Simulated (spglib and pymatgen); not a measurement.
```cif
data_Ba2Nd4O10Pd2
_chemical_formula_sum 'Ba2 Nd4 Pd2 O10'
_space_group_name_H-M_alt 'P4/mbm'
_space_group_IT_number 127
_space_group_name_Hall '-P 4 2ab'
_cell_length_a 6.81249
_cell_length_b 6.81249
_cell_length_c 5.98298
_cell_angle_alpha 90.000
_cell_angle_beta 90.000
_cell_angle_gamma 90.000
loop_
_atom_site_label
_atom_site_type_symbol
_atom_site_symmetry_multiplicity
_atom_site_Wyckoff_symbol
_atom_site_fract_x
_atom_site_fract_y
_atom_site_fract_z
_atom_site_occupancy
Ba1 Ba 2 a 0.00000 0.00000 0.00000 1
Nd1 Nd 4 h 0.17368 0.32632 0.50000 1
Pd1 Pd 2 d 0.00000 0.50000 0.00000 1
O1 O 2 b 0.50000 0.50000 0.50000 1
O2 O 8 k 0.35955 0.14045 0.25188 1
```

Which lines does a powder of this crystal give with Cu Kα radiation (λ = 1.54184 Å)?

Simulated powder pattern, Cu Kα, λ = 1.54184 Å (kinematic, ideal powder, no thermal factors, no anomalous dispersion; the 30 strongest lines at most, above 1 %, up to 2θ = 90°):

| 2θ (°) | I/Imax (%) | hkl |
|---|---|---|
| 23.71 | 4.9 | (111) |
| 29.31 | 17 | (210) |
| 29.87 | 38 | (002) |
| 30.19 | 100 | (201) |
| 32.99 | 45 | (211) |
| 37.33 | 23 | (220) |
| 40.37 | 5.1 | (221) |
| 41.94 | 11 | (310) |
| 42.34 | 34 | (212) |
| 44.71 | 6.9 | (311) |
| 48.53 | 21 | (222) |
| 52.33 | 5.3 | (312) |
| 53.22 | 20 | (203) |
| 55.03 | 11 | (213) |
| 55.63 | 5.8 | (410) |
| 56.15 | 12 | (401) |
| 57.39 | 4.3 | (330) |
| 57.90 | 12 | (411) |
| 59.62 | 8.1 | (331) |
| 60.81 | 8.8 | (420) |
| 62.05 | 7.2 | (004) |
| 62.96 | 4.5 | (421) |
| 64.42 | 9.6 | (412) |
| 69.21 | 11 | (422) |
| 73.06 | 5.3 | (403) |
| 74.59 | 5.6 | (413) |
| 74.70 | 5.7 | (224) |
| 76.11 | 4.0 | (333) |
| 85.53 | 5.2 | (600) |
| 86.13 | 5.2 | (205) |

The structure is the DFT-relaxed one (GGA, GGA+U or r2SCAN) of Materials Project entry mp-8514. By spglib and pymatgen, symprec 0.01 Å.
